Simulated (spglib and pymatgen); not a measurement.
## Zr2Cu: a form to analyse

An unreduced description of a crystal follows.

```
Zr2Cu
1.0
   15.19978     0.00000    -6.74328
    9.88835     1.63100    -6.74328
    0.73452     1.63100     6.74328
Cu Zr
4 8
Cartesian
 14.53728   1.48299  -7.38167
 21.31736   3.11399  -5.34600
 16.00593   1.48299  -5.34600
  9.96036   1.48299  -0.63839
  6.90075   1.48299  -0.69314
 16.87762   3.11399  -3.40057
 14.40019   1.48299  -2.58396
  3.86576   1.48299   1.45203
 11.56619   1.48299  -3.40057
  8.44267   1.48299  -5.29125
 12.21218   3.11399  -0.69314
 18.97711   1.48299  -9.32724
```

Task: Find the space group, the conventional cell and the occupied Wyckoff positions.

Result: Monoclinic, point group 2/m, Pearson symbol mS12; the primitive cell holds 6 atoms. Sites, in one of the equivalent choices of origin:

Space group C2/m (No. 12); a = 10.6229 Å, b = 3.2620 Å, c = 8.1498 Å, α = γ = 90.00°, β = 124.17°

```csv
atom,site,symmetry,x,y,z
Zr,4i,m,0.0743,0.0000,0.8409
Zr,4i,m,0.3405,0.0000,0.4395
Cu,4i,m,0.1342,0.5000,0.1509
```

Structure: Materials Project mp-1077372, relaxed with DFT. Analysis: spglib and pymatgen, 0.01 Å.
